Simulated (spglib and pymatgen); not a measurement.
**SmCrO3: a form to analyse**

Here is the system:

```xyz
20
Lattice="5.5472 0.0000 0.0000 0.0000 7.6544 0.0000 0.0000 0.0000 5.3521" Properties=species:S:1:pos:R:3 pbc="T T T"
Sm     3.0952     1.9136     2.7530
Sm     2.4520     5.7408     2.5991
Sm     5.2256     5.7408     0.0769
Sm     0.3216     1.9136     5.2752
Cr     2.7736     0.0000     0.0000
Cr     0.0000     0.0000     2.6760
Cr     0.0000     3.8272     2.6760
Cr     2.7736     3.8272     0.0000
O      5.4033     1.9136     2.1802
O      0.1440     5.7408     3.1719
O      2.9176     5.7408     4.8562
O      2.6297     1.9136     0.4959
O      4.4168     0.3722     4.2740
O      1.1304     7.2822     1.0781
O      3.9040     7.2822     1.5980
O      1.6432     0.3722     3.7541
O      1.6432     3.4550     3.7541
O      3.9040     4.1993     1.5980
O      1.1304     4.1993     1.0781
O      4.4168     3.4550     4.2740
```

Q: Reduce this cell to its standard setting and name the space group.

A: Orthorhombic, point group mmm, Pearson symbol oP20; the primitive cell holds 20 atoms. Sites, in one of the equivalent choices of origin:

Space group Pnma (No. 62); a = 5.5472 Å, b = 7.6544 Å, c = 5.3521 Å, α = β = γ = 90.00°

```json
[
 {"atom": "Sm", "site": "4c", "symmetry": ".m.", "x": "0.0580", "y": "0.2500", "z": "0.9856"},
 {"atom": "Cr", "site": "4b", "symmetry": "-1", "x": "0.0000", "y": "0.0000", "z": "0.5000"},
 {"atom": "O", "site": "4c", "symmetry": ".m.", "x": "0.4741", "y": "0.2500", "z": "0.0927"},
 {"atom": "O", "site": "8d", "symmetry": "1", "x": "0.2038", "y": "0.5486", "z": "0.2014"}
]
```

Structure: Materials Project mp-1105788, relaxed with DFT. Worked out with spglib and pymatgen to 0.01 Å.
